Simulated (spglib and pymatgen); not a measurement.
The cell below is in an arbitrary setting: basis, origin, orientation and order of atoms are not standard.

```xyz
8
Lattice="3.3431 7.4352 -5.2394 -1.3751 -3.1140 -2.1787 0.0209 9.8062 -14.0287" Properties=species:S:1:pos:R:3 pbc="T T T"
Fe     0.2398     5.2184   -10.0164
Fe     0.9378    11.6749   -15.9363
La     0.9244     5.3867    -6.9404
La     0.2323     1.7004    -4.9835
Si     0.2458     8.0366   -14.0481
Si     0.9285     7.3434    -9.7397
Si     0.9318     8.8567   -11.9046
Si     0.2490     9.5499   -16.2130
```

Question: Determine the space group and list the independent atoms.

Answer: Orthorhombic, point group mmm, Pearson symbol oS16; the primitive cell holds 8 atoms. Sites, in one of the equivalent choices of origin:

Space group Cmcm (No. 63); a = 4.163 Å, b = 17.116 Å, c = 4.042 Å, α = β = γ = 90.00°

```
atom  site  symmetry       x       y       z
----  ----  --------  ------  ------  ------
La      4c       m2m  0.0000  0.1086  0.2500
Fe      4c       m2m  0.0000  0.2502  0.7500
Si      4c       m2m  0.0000  0.3081  0.2500
Si      4c       m2m  0.0000  0.4624  0.2500
```

Coordinates from mp-1080643 of the Materials Project (computed, not measured). (spglib and pymatgen; tolerance 0.01 Å.)
